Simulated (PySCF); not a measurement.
GeH₄Se₂. Atoms are numbered in the order given.

```xyz
7

Ge     0.0000     0.0000     0.8763
Se    -1.9584    -0.0265    -0.4298
Se     1.9584     0.0265    -0.4298
H     -0.0983    -1.2681     1.7403
H      0.0983     1.2681     1.7403
H     -1.5767     1.1991    -1.1482
H      1.5767    -1.1991    -1.1482
```
Charge 0, spin multiplicity 1.

Geometry optimised at PBE0-D3(BJ)/def2-SVP. The structure was generated by enumeration, and PubChem lists no compound with its InChIKey, so it may never have been made. The values are those of a single conformer.

Calculation: ωB97X/def2-TZVP (PySCF).

Symmetry labels are those of the subgroup C2 that the program uses (full group C2).

Task: List the valence orbital energies around the gap with their symmetry. (Estimate from the structure and the level; the computed values follow.)

Result: 
| orbital | symmetry | energy (eV) |
|---|---|---|
| HOMO−7 | A | -18.01 |
| HOMO−6 | B | -14.06 |
| HOMO−5 | A | -13.11 |
| HOMO−4 | B | -12.46 |
| HOMO−3 | A | -11.93 |
| HOMO−2 | B | -11.06 |
| HOMO−1 | A | -9.57 |
| HOMO | B | -9.18 |
| LUMO | A | 0.97 |
| LUMO+1 | B | 2.06 |
| LUMO+2 | A | 2.08 |
| LUMO+3 | B | 2.65 |
